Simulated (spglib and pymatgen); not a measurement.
## RbAlSiO4: a form to analyse

Space group Pna2₁ (No. 33); a = 8.908 Å, b = 9.343 Å, c = 5.380 Å, α = β = γ = 90.00°

```tsv
atom	site	symmetry	x	y	z
Rb	4a	1	0.0012	0.3014	0.4879
Al	4a	1	0.3148	0.4161	0.0115
Si	4a	1	0.1922	0.0848	0.0121
O	4a	1	0.2535	0.2435	0.0891
O	4a	1	0.2449	0.4689	0.7184
O	4a	1	0.2444	0.5376	0.2367
O	4a	1	0.0101	0.0887	0.0120
```

Primitive lattice vectors (Å):
```
8.9084  0.0000  0.0000
0.0000  9.3433  0.0000
0.0000  0.0000  5.3799
```

Compute the reciprocal basis b1, b2, b3 (a_i·b_j = 2π δ_ij).

rows in 1/Å:
```
0.7053  0.0000  0.0000
0.0000  0.6725  0.0000
0.0000  0.0000  1.1679
```

Zone volume 0.5539 Å⁻³.

Reduce the Γ-centred 4×4×6 Monkhorst–Pack mesh by symmetry and time reversal: how many points are left?

36 of 96.

The structure is the DFT-relaxed one (GGA, GGA+U or r2SCAN) of Materials Project entry mp-6434. Analysis: spglib and pymatgen, 0.01 Å.
